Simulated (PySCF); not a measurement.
Gas-phase reaction: 2 Al(CH3)3 + 2 N = 2 AlH + 2 CH3NH2 + C4H6 (butadiene)

Energies from PySCF, thermal terms from the rigid-rotor harmonic-oscillator model, ideal gas at 1 bar. † marks an energy on the PBE0/def2-TZVP geometry and frequencies; other levels use their own. MP2 and CCSD(T) freeze the core. Open shells (unrestricted): N (multiplicity 4); the rest are closed-shell singlets. MP2 isn't extrapolated to the basis-set limit. CCSD(T) isn't extrapolated to the basis-set limit.

```
level               ΔH°(298 K), kJ
------------------  --------------
CCSD(T)/def2-SVP†             -204
HF/def2-TZVP†                  167
MP2/def2-SVP†                    …
PBE/def2-SVP                  -354
PBE/def2-TZVP†                -343
r2SCAN/def2-TZVP†                …
ωB97M-V/def2-TZVP†               …
```

Question: What belongs in the gaps?

Answer: 
- MP2/def2-SVP†, ΔH°(298 K), kJ: -179
- r2SCAN/def2-TZVP†, ΔH°(298 K), kJ: -178
- ωB97M-V/def2-TZVP†, ΔH°(298 K), kJ: -257
